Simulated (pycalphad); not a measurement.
An equivalent pycalphad script:

```python
from pycalphad import Database, equilibrium, calculate, variables as v
import numpy as np
db = Database('COST507.tdb')
comps = ['TA', 'TI', 'VA']
phases = ['BCC_A2', 'HCP_A3', 'LIQUID']
eq = equilibrium(db, comps, phases, {v.X('TI'): 0.587, v.T: np.arange(3500, 499, -50), v.P: 101325, v.N: 1}, output=['HM', 'SM'])
```

CALPHAD calculation (pycalphad, COST 507 light-alloy database (1999)), 1 atm. These are 1990s assessments: newer ones move some temperatures and phases. Amounts are mole fractions of atoms. Kinetics are ignored, which matters at the lower temperatures.

Results at three of the temperatures:

```
T = 3150.00 K, P = 101325 Pa, N = 1 mol of atoms
G = -271249 J/mol, H = 126282 J/mol, S = 126.20 J/(mol K)  (SER reference)
chemical potentials (J/mol): Ta -279291, Ti -265590
phase             fraction      x(Ta)      x(Ti)
LIQUID              1.0000     0.4130     0.5870
```

```
T = 2100.00 K, P = 101325 Pa, N = 1 mol of atoms
G = -149485 J/mol, H = 60588 J/mol, S = 100.03 J/(mol K)  (SER reference)
chemical potentials (J/mol): Ta -160647, Ti -141632
phase             fraction      x(Ta)      x(Ti)
BCC_A2              1.0000     0.4130     0.5870
```

```
T = 1800.00 K, P = 101325 Pa, N = 1 mol of atoms
G = -120274 J/mol, H = 50091 J/mol, S = 94.65 J/(mol K)  (SER reference)
chemical potentials (J/mol): Ta -130564, Ti -113035
phase             fraction      x(Ta)      x(Ti)
BCC_A2              1.0000     0.4130     0.5870
```

Changes of the phase set, refined by bisection:

```
T (K)   phases above  phases below
------  ------------  ------------
2415.5        liquid  bcc + liquid
2254.1  bcc + liquid           bcc
894.1            bcc     bcc + hcp
```

BCC_A2 is bcc.
